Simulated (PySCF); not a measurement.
Gas-phase reaction: 3 ZrCl2(OH)2 → 2 ZrCl3OH + ZrO2 + 2 H2O

Computed with PySCF and rigid-rotor harmonic-oscillator thermochemistry at 1 bar. † marks an energy on the PBE0/def2-TZVP geometry and frequencies. MP2 freezes the core. All species are closed-shell singlets. Zr: scalar-relativistic def2 core potential, no spin-orbit coupling. ZrCl2(OH)2, ZrCl3OH: computed as isolated molecules; such fragments, hydroxides, amides, oligomers or adducts are transient or little studied in the gas. MP2 isn't extrapolated to the basis-set limit.

MP2/def2-SVP† gives ΔH°(298 K) = 640 kJ.

Problem. What do HF/def2-TZVP†, MP2/def2-TZVPP†, BLYP/def2-TZVP† give?

Solution. HF/def2-TZVP†: 756 kJ; MP2/def2-TZVPP†: 589 kJ; BLYP/def2-TZVP†: 583 kJ. For scale, ΔH°(298 K) is 640 kJ at this level, 672 kJ at ωB97M-V/def2-TZVP†, and runs from 583 to 812 kJ over the 18 levels computed.
